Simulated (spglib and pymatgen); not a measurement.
Space group P4/mbm (No. 127); a = b = 7.2053 Å, c = 3.3646 Å, α = β = γ = 90.00°

```csv
atom,site,symmetry,x,y,z
Zr,4h,m.2m,0.1725,0.3275,0.5000
In,2a,4/m..,0.0000,0.0000,0.0000
Co,4g,m.2m,0.3828,0.1172,0.0000
```

Decompose the zone-centre vibrations into irreducible representations and say which are IR or Raman active.

Point group 4/mmm, 10 atoms in the primitive cell, 30 modes. Γ = 2A1g + 2A2g + 2B1g + 2B2g + 2Eg + A1u + 3A2u + 2B1u + 6Eu. Acoustic: A2u + Eu. IR active: 2A2u + 5Eu. Raman active: 2A1g + 2B1g + 2B2g + 2Eg. Silent: 2A2g + A1u + 2B1u. (Labels as in phonopy's character tables, standard setting.)

The structure is the DFT-relaxed one (GGA, GGA+U or r2SCAN) of Materials Project entry mp-22150. (spglib and pymatgen; tolerance 0.01 Å.)
